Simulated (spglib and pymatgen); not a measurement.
Simulated powder pattern, Co Kα, λ = 1.79026 Å (kinematic, ideal powder, no thermal factors, no anomalous dispersion; the 14 strongest lines at most, above 1 %, up to 2θ = 90°):

```json
[
 {"2θ (°)": "47.04", "I/Imax (%)": "100"},
 {"2θ (°)": "54.88", "I/Imax (%)": "47"},
 {"2θ (°)": "81.34", "I/Imax (%)": "31"}
]
```

Problem. To which candidate does the pattern belong?
A. NbRu3, Pm-3m (No. 221), a = b = c = 3.8851 Å, α = β = γ = 90.00°
B. Te2Ru, Pnnm (No. 58), a = 5.3309 Å, b = 6.4375 Å, c = 4.0414 Å, α = β = γ = 90.00°
C. SiRu, P2₁3 (No. 198), a = b = c = 4.7086 Å, α = β = γ = 90.00°
D. P2Ru, Pnnm (No. 58), a = 5.1101 Å, b = 5.9002 Å, c = 2.8975 Å, α = β = γ = 90.00°

Solution. A, NbRu3, Pm-3m (No. 221), a = b = c = 3.8851 Å, α = β = γ = 90.00°

Other candidates: SiRu, DFT-relaxed, Materials Project mp-189; P2Ru, DFT-relaxed, Materials Project mp-1413; Te2Ru, DFT-relaxed, Materials Project mp-267.

Coordinates from mp-11517 of the Materials Project (computed, not measured). (spglib and pymatgen; tolerance 0.01 Å.)
